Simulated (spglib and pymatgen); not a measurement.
Total pair distribution g(r) of the ideal crystal, all pairs weighted alike, broadened by a Gaussian of σ = 0.08 Å:

```json
[
 {"r (Å)": "2.0", "g(r)": "0.00"},
 {"r (Å)": "2.1", "g(r)": "0.02"},
 {"r (Å)": "2.2", "g(r)": "0.33"},
 {"r (Å)": "2.3", "g(r)": "1.78"},
 {"r (Å)": "2.4", "g(r)": "3.31"},
 {"r (Å)": "2.5", "g(r)": "2.99"},
 {"r (Å)": "2.6", "g(r)": "1.75"},
 {"r (Å)": "2.7", "g(r)": "1.42"},
 {"r (Å)": "2.8", "g(r)": "1.19"},
 {"r (Å)": "2.9", "g(r)": "1.03"},
 {"r (Å)": "3.0", "g(r)": "1.68"},
 {"r (Å)": "3.1", "g(r)": "1.39"},
 {"r (Å)": "3.2", "g(r)": "0.65"},
 {"r (Å)": "3.3", "g(r)": "0.51"},
 {"r (Å)": "3.4", "g(r)": "0.54"},
 {"r (Å)": "3.5", "g(r)": "0.59"},
 {"r (Å)": "3.6", "g(r)": "0.63"},
 {"r (Å)": "3.7", "g(r)": "0.45"},
 {"r (Å)": "3.8", "g(r)": "0.80"},
 {"r (Å)": "3.9", "g(r)": "1.24"},
 {"r (Å)": "4.0", "g(r)": "0.97"},
 {"r (Å)": "4.1", "g(r)": "0.63"},
 {"r (Å)": "4.2", "g(r)": "0.75"},
 {"r (Å)": "4.3", "g(r)": "1.07"},
 {"r (Å)": "4.4", "g(r)": "1.39"},
 {"r (Å)": "4.5", "g(r)": "1.25"},
 {"r (Å)": "4.6", "g(r)": "1.37"},
 {"r (Å)": "4.7", "g(r)": "1.01"},
 {"r (Å)": "4.8", "g(r)": "0.56"},
 {"r (Å)": "4.9", "g(r)": "0.58"},
 {"r (Å)": "5.0", "g(r)": "0.94"},
 {"r (Å)": "5.1", "g(r)": "1.38"},
 {"r (Å)": "5.2", "g(r)": "1.34"},
 {"r (Å)": "5.3", "g(r)": "1.21"},
 {"r (Å)": "5.4", "g(r)": "1.38"},
 {"r (Å)": "5.5", "g(r)": "1.44"},
 {"r (Å)": "5.6", "g(r)": "1.11"},
 {"r (Å)": "5.7", "g(r)": "0.58"},
 {"r (Å)": "5.8", "g(r)": "0.53"},
 {"r (Å)": "5.9", "g(r)": "0.99"},
 {"r (Å)": "6.0", "g(r)": "1.01"}
]
```

**Question.** To which candidate does the pair distribution belong?
(A) Si3Ru2, Pbcn (No. 60), a = 11.0910 Å, b = 8.9513 Å, c = 5.5427 Å, α = β = γ = 90.00°
(B) SiO2, Imma (No. 74), a = 5.2467 Å, b = 9.5535 Å, c = 8.8834 Å, α = β = γ = 90.00°
(C) Re3Ru, P6₃/mmc (No. 194), a = b = 5.5182 Å, c = 4.3966 Å, α = β = 90.00°, γ = 120.00°
(D) SiO2, Ama2 (No. 40), a = 8.2771 Å, b = 8.8087 Å, c = 4.9620 Å, α = β = γ = 90.00°

**Answer.** A, Si3Ru2, Pbcn (No. 60), a = 11.0910 Å, b = 8.9513 Å, c = 5.5427 Å, α = β = γ = 90.00°

Other candidates: Re3Ru, DFT-relaxed, Materials Project mp-974625; SiO2, DFT-relaxed, Materials Project mp-600000; SiO2, DFT-relaxed, Materials Project mp-554573.

Coordinates from mp-22192 of the Materials Project (computed, not measured). By spglib and pymatgen, symprec 0.01 Å.
